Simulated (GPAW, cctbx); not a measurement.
# ScIr: what bonding does to one electron reflection, worked out

ScIr, Pm-3m (no. 221), a = 3.2294 Å, b = 3.2294 Å, c = 3.2294 Å, α = 90.00°, β = 90.00°, γ = 90.00°.

```
atom  mult.    x    y    z
 Ir1      1  1/2  1/2  1/2
 Sc1      1    0    0    0
```

The structure was built from the caesium chloride structure type, with a starting volume within about 10 % of a database entry's, and then relaxed; it need not be the stable form.

A DFT run (GPAW, PBE, 450 eV, 7×7×7 k-points, Fermi–Dirac width 0.1 eV) gives the static X-ray structure factor of 010 as 52.335 e for the conventional cell; superposed free atoms give 52.222 e. **Problem.** Find the Fourier component V of the crystal potential and the two-beam extinction distance at 80 kV in both cases.

## 1. Geometry

The cell volume is Ω = 33.68 Å³ and d(010) = 3.2294 Å, so g = 1/d = 0.3097 Å⁻¹.

## 2. The nuclei

Electrons feel nuclei as well as electrons, so the nuclear charges are summed with the same phases.

Phase sums Σ exp(2πi h·x), turned so that the total is real and positive: Ir +1.000, Sc -1.000. Then F_Z = 77 × (+1.000) + 21 × (-1.000) = 56.00 e. The electron term has the same sign for this reflection.

## 3. Mott–Bethe

Poisson's equation, term by term, gives V = (e/4πε₀)(F_Z − F)/(πΩg²), with e/4πε₀ = 14.3996 V Å.

The prefactor is 14.3996 × 3.2294²/(π × 33.68) = 1.41931 V per electron. Free atoms: (56.00 − 52.222) × 1.41931 = 5.362 V. Crystal: (56.00 − 52.335) × 1.41931 = 5.202 V. F changes by +0.22 % and V by -3.0 %: the same 0.11 e is measured against F_Z − F = 3.8 e in place of F = 52.2 e.

## 4. Extinction distance

In the two-beam case ξ = 1/(λU) with U = 2γm₀eV/h², that is ξ = 150.41 V Å²/(γλV).

At 80 kV, λ = 0.04176 Å and γ = 1.1566. Free atoms: ξ = 581 Å. Crystal: ξ = 599 Å. The thickness fringes go as sin²(πt/ξ), so the two patterns slip by a quarter of a period when t|1/ξ₁ − 1/ξ₀| = 1/4, at t ≈ 485 nm. Thermal motion, absorption and many-beam coupling, left out here, change a real pattern.

## 5. Answer

V(010) is 5.20 V against 5.36 V, and ξ is 599 against 581 Å. Limits: static atoms, two beams.

Measured cost of the runs behind these results (ScIr), on shared hosts:

| program | run | level | atoms | k-mesh | cutoff | hardware | wall time |
| --- | --- | --- | --- | --- | --- | --- | --- |
| GPAW | relaxation | PBE | 2 | 6×6×6 | 570 eV | 4 MPI ranks of Intel Xeon Platinum 8488C (Sapphire Rapids) | 10 s |
| GPAW | SCF and density | PBE | 2 | 7×7×7 | 450 eV | 4 MPI ranks of Intel Xeon Platinum 8488C (Sapphire Rapids) | 5.4 s |
| cctbx | structure factors | – | – | – | – | 1 thread of Intel Xeon Platinum 8488C (Sapphire Rapids) | 0.24 s |

Each time is that of one step. Some steps read the files of earlier runs, which need not all be listed here.

[Outputs are excerpts: Python notices, other lines and further rows are left out; steps that failed or that the build refused (PBEsol, TPSS) are not shown.]

[Logs are printed without paths, hosts, clocks, repeated set-up lines and the standing remarks that a program may print on its own settings, such as how far it seeks lower states.]
